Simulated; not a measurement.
Surface: monolayer WS2, 4x4 cell, one far atom fixed; cell 12.7 x 12.7 Å at 60°; in-plane lattice constant set by hand. Method: PBE-D3(BJ) (plane waves to 420 eV, PAW). k mesh 1 x 1 x 1. The slab states were run without spin polarisation. No spin-orbit coupling. No Hubbard U. Cell and mesh are as stated and are not converged limits. No zero-point or entropy terms are included. Relaxed states are local minima reached from one prepared geometry each.

One H2S a cell is brought to monolayer WS2. Relaxed result near the molecule:

```
atom   x (Å)  y (Å)  z (Å)
-----  -----  -----  -----
S(6)   4.751  6.392  4.138
S(15)  6.339  3.643  4.139
S(a0)  6.442  5.528  7.582
H(a1)  5.545  6.084  6.735
H(a2)  6.569  4.448  6.778
```

**Question.** What is the adsorption energy against the free H2S and the slab before, and how much of it is dispersion?

**Answer.** -0.23 eV (negative: bound); the D3 term gives -0.23 eV of it. Its closest contact to the surface is H(a1) to S(6) at 2.73 Å; no covalent or hydrogen bond holds it, so it is physisorbed.
